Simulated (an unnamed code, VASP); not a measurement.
**Te2Mo: VASP beside the unnamed code**

Wanted: the spread between two codes on one cell, functional and k mesh.

Calculated with the unnamed code; plane waves, with VASP 6.6.1 beside it; relaxation of cell and atoms at PBEsol.

## 1. The starting structure

The structure is hexagonal, space group P6_3/mmc (No. 194). The conventional cell has a = 3.494 Å, b = 3.494 Å, c = 14.000 Å, α = 90.00°, β = 90.00°, γ = 120.00°. Nearest to Te lie 3 Mo at 2.71 Å. Mo has 6 Te at 2.71 Å nearest. Farther neighbours and most contacts between anions are not listed.

## 2. The unnamed code: relaxation of cell and atoms, PBEsol

The unnamed code runs on its default PAW (the set named soft_2) files.

The relaxed volume is the usual yardstick between codes: its relative difference is about their pressure difference at one cell divided by the bulk modulus.

input.yaml reads:

```yaml
crystal:
  lattice:
    - [3.4941984153, 0.0, 0.0]
    - [-1.7470992076, 3.0260645935, 0.0]
    - [0.0, 0.0, 14.0001617076]
  atoms:
    - { symbol: Te, position: [0.6666666667, 0.3333333333, 0.379097589] }
    - { symbol: Te, position: [0.3333333333, 0.6666666667, 0.879097589] }
    - { symbol: Te, position: [0.6666666667, 0.3333333333, 0.120902411] }
    - { symbol: Te, position: [0.3333333333, 0.6666666667, 0.620902411] }
    - { symbol: Mo, position: [0.6666666667, 0.3333333333, 0.75] }
    - { symbol: Mo, position: [0.3333333333, 0.6666666667, 0.25] }
hamiltonian:
  xc: pbesol
  pseudopotentials: { kind: paw }
kpoints:
  mp_grid: { grid: [10, 10, 2] }
scf:
  occupations: { method: gaussian, width: 0.03 }
relax:
  f_tol: 0.01
  max_steps: 60
  cell: { stress_tol: 0.05 }
output:
  forces: true
  stress: true
  write_density: true
  write_potential: true
  elf: true
  volumetric_format: npy
```

Launch:

```
$ dft run input.yaml --threads 4 --pin off --max-ram 9216MiB --backend cpu --events-out ev --progress --plain --runs-dir out
```

Numbers of over 12 decimals in the logs are rounded to 6 here.

What it wrote:

```text
Engine: dft, aarch64-unknown-linux-gnu
Pseudopotentials: kind: paw
Pseudopotential: Te, paw, valence charge 16, recommended cutoff 420 eV (normal), Te.paw
Pseudopotential: Mo, paw, valence charge 14, recommended cutoff 420 eV (normal), Mo.paw
Functional definition: PBEsol
  exchange = pbesol_x
  correlation = pbesol_c
Crystal: 6 atoms, lattice volume = 148.033 Å³
Basis set: ecut = 420 eV, 2849 PW (Γ), exchange–correlation on 48×48×192 points (8 copies of the dense FFT grid, shifted against one another)
Bands: 56, of which v1, the nominal top of the filled ones, is band 46 counted from 1 (45 counted from 0)
Symmetry: 24 space group operations
Space group: P63/mmc (ITA 194), of the structure as read, at distance tolerance 5.3e-5 Å
k-points: 28 of 200
Non-local potential: Te, projectors of the file, l = 0: 2, l = 1: 2, l = 2: 2, l = 3: 2
Non-local potential: Mo, projectors of the file, l = 0: 3, l = 1: 2, l = 2: 2, l = 3: 1
PAW form: soft (Blöchl's): semilocal exchange-correlation on the pseudo side does not see the compensation charge
PAW frozen core: Te, regenerated for the run's functional, and the local potential with it (the file was generated under x = pbe(κ = 0.804, μ = 0.219515), c = pbe(β = 0.066725))
PAW frozen core: Mo, regenerated for the run's functional, and the local potential with it (the file was generated under x = pbe(κ = 0.804, μ = 0.219515), c = pbe(β = 0.066725))
PAW one-centre angular grid: Te, 590 points (default); XC on 64 Gauss nodes
PAW one-centre angular grid: Mo, 590 points (default); XC on 64 Gauss nodes
Initial density: superposition of atomic densities (neutral atoms: chi_scale 0, normalization atom), corrected by the library's trained network
Initial wavefunctions: pseudopotential atomic-orbital guess
Functional: x = pbesol(κ = 0.804, μ = 0.123457), c = pbesol(β = 0.046)
SCF iter   1: F=—  HF=-37402.714902 eV  |F-HF|=—  |Δ(HF+E_count)|=         —  Δρ=5.56e-3  dr2=3.66e-2  ethr=1.77e-3  ⟨swp⟩=7.7  Hψ=6154  notcnv=0  defer=1
preconditioner: auto → Resta (q_TF=auto, 2.520 Å⁻¹)  ε∞=6.9  [insulator: Δε(μ)=0.710 eV  Ē_g=7.552 eV  σ=0.030 eV  W_gap=1.00  n_scr=52 (ndim 8)  ℏωp=18.3 eV  f_vac=0.021  D(μ)=0.00/eV (n_scr^D=0)  ε∞_Penn≈6.9]
SCF iter   2: F=—  HF=-37402.715568 eV  |F-HF|=—  |Δ(HF+E_count)|=   6.66e-4  Δρ=2.90e-3  dr2=1.14e-2  ethr=3.98e-5  ⟨swp⟩=2.2  Hψ=2515  notcnv=0  defer=75
SCF iter   3: F=—  HF=-37402.716009 eV  |F-HF|=—  |Δ(HF+E_count)|=   4.40e-4  Δρ=1.73e-3  dr2=2.05e-3  ethr=1.24e-5  ⟨swp⟩=2.0  Hψ=1788  notcnv=0  defer=75
SCF iter   4: F=—  HF=-37402.716771 eV  |F-HF|=—  |Δ(HF+E_count)|=   7.63e-4  Δρ=7.67e-4  dr2=4.17e-4  ethr=2.23e-6  ⟨swp⟩=1.6  Hψ=1586  notcnv=0  defer=75
SCF iter   5: F=—  HF=-37402.716972 eV  |F-HF|=—  |Δ(HF+E_count)|=   2.01e-4  Δρ=1.70e-4  dr2=4.25e-5  ethr=4.53e-7  ⟨swp⟩=2.2  Hψ=2167  notcnv=0  defer=75
SCF iter   6: F=—  HF=-37402.717011 eV  |F-HF|=—  |Δ(HF+E_count)|=   3.94e-5  Δρ=2.69e-5  dr2=1.12e-6  ethr=4.62e-8  ⟨swp⟩=2.0  Hψ=1951  notcnv=0  defer=75
SCF iter   7: F=—  HF=-37402.717012 eV  |F-HF|=—  |Δ(HF+E_count)|=   6.51e-7  Δρ=7.73e-6  dr2=1.45e-7  ethr=1.21e-9  ⟨swp⟩=2.0  Hψ=2028  notcnv=0  defer=75
SCF iter   8: F=-37402.717012 eV  HF=-37402.717012 eV  |F-HF|=5.09e-11  |Δ(HF+E_count)|=   2.96e-8  Δρ=1.17e-6  dr2=2.40e-9  ethr=1.09e-10  ⟨swp⟩=8.5  Hψ=8984  notcnv=0
SCF 1 converged in 8 iterations: F = -37402.717012 eV  dr2 = 2.40e-9
  greatest PAW one-centre occupation: 0.999 electrons in one spin orbital (limit 2), on the Mo atom at site 5 (counted from 0), in its partial waves of l = 0
relax step   1: F+E_penalty+E_count = -37402.71701218 eV  Δ(F+E_penalty+E_count) = +0.000e0 eV  max|allowed force component| = 3.149e-2 eV/Å  Δτ_max = 0.0000 Å  P = -0.127 GPa  Ω = 148.033 Å³  (8 SCF iters, dr2 threshold 1.00e-7 eV, accepted)
[...]
relax step   2: F+E_penalty+E_count = -37402.71570846 eV  Δ(F+E_penalty+E_count) = +1.304e-3 eV  max|allowed force component| = 9.617e-2 eV/Å  Δτ_max = 0.0116 Å  P = +0.319 GPa  Ω = 148.400 Å³  energy of the carried Pulay correction = -7.046e-5 eV  (6 SCF iters, dr2 threshold 1.05e-7 eV, rejected (line search))
[...]
relax step   3: F+E_penalty+E_count = -37402.71714734 eV  Δ(F+E_penalty+E_count) = -1.352e-4 eV  max|allowed force component| = 4.179e-5 eV/Å  Δτ_max = 0.0031 Å  P = +0.005 GPa  Ω = 148.095 Å³  energy of the carried Pulay correction = -1.182e-5 eV  (8 SCF iters, accepted)
[...]
relax step   4: F+E_penalty+E_count = -37402.71715489 eV  Δ(F+E_penalty+E_count) = -7.544e-6 eV  max|allowed force component| = 4.025e-5 eV/Å  Δτ_max = 0.0000 Å  P = +0.005 GPa  Ω = 148.095 Å³  stress off target by 5.53e-3 GPa  SCF on the basis re-selected at this cell (its energy is not comparable with the rows above)  (4 SCF iters)
basis re-selected at this cell: Δ(F+E_penalty+E_count) = -7.544e-6 eV, ΔP = +0.000 GPa vs the last step (what re-selecting the basis moved, of the pressure what is left beyond the Pulay correction that the steps carried, after the strain that the cell walked since its last selection, with what the two solves' SCF thresholds leave and, on support functions, any second-order correction that the steps lacked; it is no m [...]
SCF converged after 4 iterations
Free energy (F): -37402.717155 eV
Harris-Foulkes:  -37402.717155 eV  (|F-HF|=7.28e-12)
Internal energy: -37402.717155 eV  (E = F + TS)
E sigma→0 (E₀):  -37402.717155 eV
Fermi energy:    12.839076 eV
--- Per-component energies (eV) ---
  E_band       = -1136.670114
  E_kinetic    = 1611.969267
  E_local      = -7380.923886  (includes V_loc(G=0)·N_el)
  E_nonlocal   = -939.183323
  E_hartree    = 4131.492216
  E_xc         = -861.025919
  E_vxc        = -877.311697  (∫ρ·V_xc dr)
  E_paw        = -24628.686178  (= ΣΔE_a)
  E_vpaw       = -1814.203779  (= ΣTr[D̂ρ^β])
  E_aug_tail   = -0.000628  (compensation charges beyond the density's cutoff)
  E_ewald      = -9338.276562
  E_core_change = 1.917859  (= ΣΔE_core)
  E_smearing   = -0.000000  (= −TS)
  E_closure    = 0.000000  (closes the sum)
  Σ components = -37402.717155   (vs F -37402.717155, Δ=0.00e0)
--- Forces (eV/Å), atoms counted from 1 ---
  atom   1  Te     0.00000000     0.00000000     0.00004025
  atom   2  Te    -0.00000000    -0.00000000     0.00004025
  atom   3  Te     0.00000000     0.00000000    -0.00004025
  atom   4  Te    -0.00000000    -0.00000000    -0.00004025
  atom   5  Mo     0.00000000     0.00000000     0.00000000
  atom   6  Mo    -0.00000000    -0.00000000     0.00000000
  max |Σ_I F_I| component: 6.94e-18 eV/Å
--- Stress (GPa, compression-positive) ---
        0.005534      -0.000000       0.000000
       -0.000000       0.005534       0.000000
        0.000000       0.000000       0.005198
  P = ⅓ Tr σ = 0.0054 GPa (0.054 kbar)
--- Band table (eV; the first three rows and the last of 28) ---
  k-point 0: bands = [... 42 lower, 11.5355, 11.5355, 12.1245, 12.4812, 15.5152, 15.5152, 15.6455, 15.6455, ... 6 higher]
  k-point 1: bands = [... 42 lower, 11.5191, 11.5191, 12.3901, 12.3901, 15.5532, 15.5532, 15.5532, 15.5532, ... 6 higher]
  k-point 2: bands = [... 42 lower, 11.4354, 11.4853, 12.3437, 12.3842, 15.0262, 15.1044, 15.1049, 15.2147, ... 6 higher]
  k-point 27: bands = [... 42 lower, 10.5548, 10.5548, 12.2318, 12.2318, 13.6353, 13.6353, 14.1607, 14.1607, ... 6 higher]
--- Relaxed structure (3 steps of the walk, 2 accepted, 1 SCFs on fresh bases) ---
  F+E_penalty+E_count = -37402.71715489 eV   max|allowed force component| = 4.025e-5 eV/Å   (the final SCF, on the basis selected at the relaxed cell)
  cell:  # Å, volume = 148.0946 Å³
    - [3.493960, -2.8865558690307083e-11, 0.0]
    - [-1.746980, 3.025858, 0.0]
    - [0.0, 0.0, 14.007894]
  atoms:
    - { symbol: Te, position: [0.666667, 0.333333, 0.378879] }
    - { symbol: Te, position: [0.333333, 0.666667, 0.878879] }
    - { symbol: Te, position: [0.666667, 0.333333, 0.121121] }
    - { symbol: Te, position: [0.333333, 0.666667, 0.621121] }
    - { symbol: Mo, position: [0.666667, 0.333333, 0.750000] }
    - { symbol: Mo, position: [0.333333, 0.666667, 0.25] }
```

Elapsed: 16 s, on 4 threads of Arm Neoverse V2, shared host; peak memory 0.6 GiB.

## 3. VASP: relaxation of cell and atoms, PBEsol

The same cell, functional, mesh and smearing now go to VASP, with its own data sets and cutoff.

Lines of VASP's logs that name or quote its potential files are left out.

INCAR reads:

```
SYSTEM = Te2Mo
PREC = Accurate
ENCUT = 520
EDIFF = 1E-07
NELM = 100
ISMEAR = 0
SIGMA = 0.03
LREAL = .FALSE.
ALGO = Normal
GGA = PS
NBANDS = 32
LASPH = .TRUE.
LORBIT = 11
LWAVE = .FALSE.
LCHARG = .FALSE.
KPAR = 8
IBRION = 2
NSW = 50
ISIF = 3
EDIFFG = -0.005
```

POSCAR reads:

```
Te2Mo
1.0
    3.4941984153      0.0000000000      0.0000000000
   -1.7470992076      3.0260645935      0.0000000000
    0.0000000000      0.0000000000     14.0001617076
Te Mo
4 2
Direct
    0.6666666667      0.3333333333      0.3790975890
    0.3333333333      0.6666666667      0.8790975890
    0.6666666667      0.3333333333      0.1209024110
    0.3333333333      0.6666666667      0.6209024110
    0.6666666667      0.3333333333      0.7500000000
    0.3333333333      0.6666666667      0.2500000000
```

KPOINTS reads:

```
Automatic mesh
0
Gamma
10 10 2
0 0 0
```

The projector-augmented-wave data sets are Te and Mo_sv (PBE family, release 64).

Launch:

```
$ mpirun -np 8 vasp_std
```

What it wrote:

```text
[banner, memory and clock lines left out]
running    8 mpi-ranks, on    1 nodes
 distrk:  each k-point on    1 cores,    8 groups
 distr:  one band on    1 cores,    1 groups

 POSCAR found type information on POSCAR TeMo
 POSCAR found :  2 types and       6 ions
|                                                                             |
|           W    W    AA    RRRRR   N    N  II  N    N   GGGG   !!!           |
|           W    W   A  A   R    R  NN   N  II  NN   N  G    G  !!!           |
|           W    W  A    A  R    R  N N  N  II  N N  N  G       !!!           |
|           W WW W  AAAAAA  RRRRR   N  N N  II  N  N N  G  GGG   !            |
|           WW  WW  A    A  R   R   N   NN  II  N   NN  G    G                |
|           W    W  A    A  R    R  N    N  II  N    N   GGGG   !!!           |
|                                                                             |
|     For optimal performance we recommend to set                             |
|       NCORE = 2 up to number-of-cores-per-socket                            |
|     NCORE specifies how many cores store one orbital (NPAR=cpu/NCORE).      |
|     This setting can greatly improve the performance of VASP for DFT.       |
|     The default, NCORE=1 might be grossly inefficient on modern             |
|     multi-core architectures or massively parallel machines. Do your        |
|     Unfortunately you need to use the default for GW and RPA                |
|     calculations (for HF NCORE is supported but not extensively tested      |
|     yet).                                                                   |
|                                                                             |

|                                                                             |
|               ----> ADVICE to this user running VASP <----                  |
|                                                                             |
|     You enforced a specific xc type in the INCAR file but a different       |
|     [... a line on the potential file left out ...]
|     I HOPE YOU KNOW WHAT YOU ARE DOING!                                     |
|                                                                             |

 LDA part: xc-table for (Slater+PW92), standard interpolation
 POSCAR, INCAR and KPOINTS ok, starting setup
 FFT: planning ... GRIDC
 FFT: planning ... GRID_SOFT
 FFT: planning ... GRID
 WAVECAR not read
 entering main loop
       N       E                     dE             d eps       ncg     rms          rms(c)
DAV:   1     0.404221961136E+03    0.40422E+03   -0.27172E+04  2056   0.146E+03
DAV:   2    -0.174147914050E+02   -0.42164E+03   -0.41259E+03  2280   0.342E+02
DAV:   3    -0.402726805209E+02   -0.22858E+02   -0.22492E+02  2264   0.675E+01
DAV:   4    -0.408455813026E+02   -0.57290E+00   -0.57110E+00  2160   0.107E+01
DAV:   5    -0.408633212570E+02   -0.17740E-01   -0.17728E-01  2464   0.183E+00    0.233E+01
DAV:   6    -0.399233538651E+02    0.93997E+00   -0.85448E+00  1992   0.148E+01    0.903E+00
DAV:   7    -0.398346484431E+02    0.88705E-01   -0.76639E+00  1936   0.116E+01    0.642E+00
DAV:   8    -0.394020884164E+02    0.43256E+00   -0.16401E+00  2080   0.600E+00    0.323E+00
DAV:   9    -0.394029771049E+02   -0.88869E-03   -0.24386E-01  2336   0.220E+00    0.137E+00
DAV:  10    -0.393955783047E+02    0.73988E-02   -0.50793E-02  2104   0.118E+00    0.353E-01
DAV:  11    -0.393957030613E+02   -0.12476E-03   -0.30825E-03  2272   0.265E-01    0.302E-01
DAV:  12    -0.393956321246E+02    0.70937E-04   -0.36185E-04  2136   0.878E-02    0.195E-01
DAV:  13    -0.393955804897E+02    0.51635E-04   -0.12924E-04  2280   0.601E-02    0.103E-01
DAV:  14    -0.393955753152E+02    0.51745E-05   -0.18015E-05  2264   0.174E-02    0.621E-02
DAV:  15    -0.393955737155E+02    0.15998E-05   -0.20086E-06  2144   0.727E-03    0.337E-02
DAV:  16    -0.393955722288E+02    0.14866E-05   -0.31186E-06  2088   0.791E-03    0.185E-02
DAV:  17    -0.393955718509E+02    0.37788E-06   -0.86650E-07  1872   0.412E-03    0.241E-03
DAV:  18    -0.393955718062E+02    0.44733E-07   -0.67877E-08  1128   0.127E-03
   1 F= -.39395572E+02 E0= -.39395572E+02  d E =-.393956E+02
 curvature:   0.00 expect dE= 0.000E+00 dE for cont linesearch  0.000E+00
 trial: gam= 0.00000 g(F)=  0.751E-06 g(S)=  0.164E-06 ort = 0.000E+00 (trialstep = 0.100E+01)
 search vector abs. value=  0.915E-06
 reached required accuracy - stopping structural energy minimisation
```

Hardware: 8 MPI ranks of AMD EPYC 9R45 (Zen 5), shared host.

(Part 1 of 2 ends here.)

[Lines on the potential files, build, host, timing and source positions are cut from VASP's logs without a mark.]

[Logs are printed without paths, hosts, clocks, repeated set-up lines and the standing remarks that a program may print on its own settings, such as how far it seeks lower states.]

[Hosts, paths, dates, database ids (printed as entryN), source tags and the programs' standing remarks are cut or masked in the printed files.]
